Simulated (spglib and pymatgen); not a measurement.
**TmCoGe2: one structure**

TmCoGe2: orthorhombic, a = 4.0627 Å, b = 16.4910 Å, c = 4.0687 Å, α = 90.00°, β = 90.00°, γ = 90.00°.

Problem. Give the spacings of the planes (1 0 -1) and (-1 3 2) and the angle between them.

Solution. d(1 0 -1) = 2.875 Å, d(-1 3 2) = 1.727 Å, angle between normals 154.2°; both lie in the zone [3 -1 3].

Problem. Compute d for (212) and (-2 3 2) and their interplanar angle.

Solution. d(212) = 1.432 Å, d(-2 3 2) = 1.391 Å, angle between normals 88.8°; both lie in the zone [-1 -2 2].

Problem. Give the spacings of the planes (2 -1 -1) and (133) and the angle between them.

Solution. d(2 -1 -1) = 1.806 Å, d(133) = 1.253 Å, angle between normals 99.3°; both lie in the zone [0 -1 1].

Structure: Materials Project mp-1079861, relaxed with DFT. Worked out with spglib and pymatgen to 0.01 Å.
